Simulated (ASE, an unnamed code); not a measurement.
A thermal frame of composition BeF2, cell Be24F48, quenched from the melt within a few picoseconds [in the CHGNet run: no diffusion was seen (a glass or a viscous melt); mean temperature 579 K (target 550 K); density 1.85 g/cm³], from MD with the machine-learned potential CHGNet 0.3.0 in ASE at 550 K. These are LDA (plane waves, PAW; the unnamed code) values and carry that method's errors.

```
Property                                          Result
-----------------  -------------------------------------
plane-wave cutoff                                 420 eV
k-points                                          Γ only
Fermi-Dirac width                               0.047 eV
spin               not polarised; no spin-orbit coupling
```

A check of the k-sampling: on the last frame of the same run a denser mesh moved the PBE forces by 0.001 eV/Å rms, the static pressure by -0.01 GPa and the free energy by 0 meV/atom.

```yaml
crystal:
  lattice:
    - [10.03702, 0.00000, 0.00000]
    - [0.00000, 10.03702, 0.00000]
    - [0.00000, 0.00000, 10.03702]
  atoms:
    - { symbol: Be, position: [0.90580, 0.72920, 0.81081] }
    - { symbol: Be, position: [0.47854, 0.94724, 0.02324] }
    - { symbol: Be, position: [0.06904, 0.31477, 0.26575] }
    - { symbol: Be, position: [0.57935, 0.54450, 0.45264] }
    - { symbol: Be, position: [0.34137, 0.43376, 0.56395] }
    - { symbol: Be, position: [0.64063, 0.78092, 0.81024] }
    - { symbol: Be, position: [0.16603, 0.53832, 0.37254] }
    - { symbol: Be, position: [0.06605, 0.90000, 0.19931] }
    - { symbol: Be, position: [0.24938, 0.46210, 0.10629] }
    - { symbol: Be, position: [0.13919, 0.85614, 0.70991] }
    - { symbol: Be, position: [0.61963, 0.88293, 0.23725] }
    - { symbol: Be, position: [0.69147, 0.10381, 0.06060] }
    - { symbol: Be, position: [0.10289, 0.80715, 0.39064] }
    - { symbol: Be, position: [0.41626, 0.27175, 0.76281] }
    - { symbol: Be, position: [0.71445, 0.53821, 0.69906] }
    - { symbol: Be, position: [0.53144, 0.37851, 0.01210] }
    - { symbol: Be, position: [0.24224, 0.06004, 0.88483] }
    - { symbol: Be, position: [0.36105, 0.06280, 0.55093] }
    - { symbol: Be, position: [0.67246, 0.57549, 0.16388] }
    - { symbol: Be, position: [0.83404, 0.33346, 0.12551] }
    - { symbol: Be, position: [0.95645, 0.10469, 0.99340] }
    - { symbol: Be, position: [0.22770, 0.19287, 0.43685] }
    - { symbol: Be, position: [0.13728, 0.68540, 0.95878] }
    - { symbol: Be, position: [0.56216, 0.83809, 0.53526] }
    - { symbol: F, position: [0.43322, 0.17279, 0.64088] }
    - { symbol: F, position: [0.98355, 0.66879, 0.92491] }
    - { symbol: F, position: [0.25561, 0.56164, 0.50530] }
    - { symbol: F, position: [0.21381, 0.07799, 0.54953] }
    - { symbol: F, position: [0.53392, 0.30335, 0.87850] }
    - { symbol: F, position: [0.40963, 0.90829, 0.55286] }
    - { symbol: F, position: [0.29837, 0.21102, 0.84130] }
    - { symbol: F, position: [0.19840, 0.74634, 0.82029] }
    - { symbol: F, position: [0.39605, 0.39319, 0.07343] }
    - { symbol: F, position: [0.61390, 0.52302, 0.02988] }
    - { symbol: F, position: [0.24239, 0.32691, 0.53384] }
    - { symbol: F, position: [0.26300, 0.54177, 0.24851] }
    - { symbol: F, position: [0.21352, 0.97833, 0.75578] }
    - { symbol: F, position: [0.67994, 0.25950, 0.08872] }
    - { symbol: F, position: [0.07948, 0.10085, 0.90947] }
    - { symbol: F, position: [0.97156, 0.85902, 0.31862] }
    - { symbol: F, position: [0.38112, 0.14649, 0.40430] }
    - { symbol: F, position: [0.65656, 0.85824, 0.66400] }
    - { symbol: F, position: [0.99673, 0.83166, 0.73710] }
    - { symbol: F, position: [0.61853, 0.53524, 0.30188] }
    - { symbol: F, position: [0.92424, 0.29688, 0.24768] }
    - { symbol: F, position: [0.21014, 0.55554, 0.00420] }
    - { symbol: F, position: [0.82837, 0.49194, 0.14088] }
    - { symbol: F, position: [0.77887, 0.80204, 0.87422] }
    - { symbol: F, position: [0.19546, 0.88282, 0.28822] }
    - { symbol: F, position: [0.48513, 0.89674, 0.16800] }
    - { symbol: F, position: [0.86108, 0.61378, 0.70976] }
    - { symbol: F, position: [0.03308, 0.03880, 0.12354] }
    - { symbol: F, position: [0.52117, 0.84439, 0.91645] }
    - { symbol: F, position: [0.15802, 0.35123, 0.14406] }
    - { symbol: F, position: [0.39500, 0.41206, 0.70683] }
    - { symbol: F, position: [0.53161, 0.68468, 0.51809] }
    - { symbol: F, position: [0.71457, 0.41475, 0.80024] }
    - { symbol: F, position: [0.81598, 0.06258, 0.98746] }
    - { symbol: F, position: [0.68578, 0.75398, 0.15703] }
    - { symbol: F, position: [0.44733, 0.45277, 0.44320] }
    - { symbol: F, position: [0.12264, 0.19214, 0.34709] }
    - { symbol: F, position: [0.56104, 0.07333, 0.00574] }
    - { symbol: F, position: [0.70689, 0.50714, 0.54234] }
    - { symbol: F, position: [0.62940, 0.86190, 0.39767] }
    - { symbol: F, position: [0.07477, 0.42550, 0.37371] }
    - { symbol: F, position: [0.60855, 0.63953, 0.76295] }
    - { symbol: F, position: [0.90630, 0.26753, 0.01225] }
    - { symbol: F, position: [0.07756, 0.66429, 0.37621] }
    - { symbol: F, position: [0.12513, 0.84293, 0.54794] }
    - { symbol: F, position: [0.32598, 0.99678, 0.01658] }
    - { symbol: F, position: [0.69959, 0.02181, 0.20220] }
    - { symbol: F, position: [0.12607, 0.78118, 0.08259] }
```

### Question
Give the forces on atoms 1, 15, 30, 35, 48, 49 (eV/Å), the static pressure (no kinetic part), the Kohn-Sham gap at the supercell's Γ point.

### Answer

```tsv
atom	Fx Fy Fz
Be1	-0.401 -0.587 -0.618
Be15	1.146 -1.655 1.626
F30	1.273 1.158 -0.026
F35	-0.181 -1.520 -0.830
F48	-0.105 -0.460 -0.536
F49	-0.552 0.075 0.360
```
static pressure (no kinetic part): -5.01 GPa
Kohn-Sham gap at the supercell's Γ point: 4.72 eV
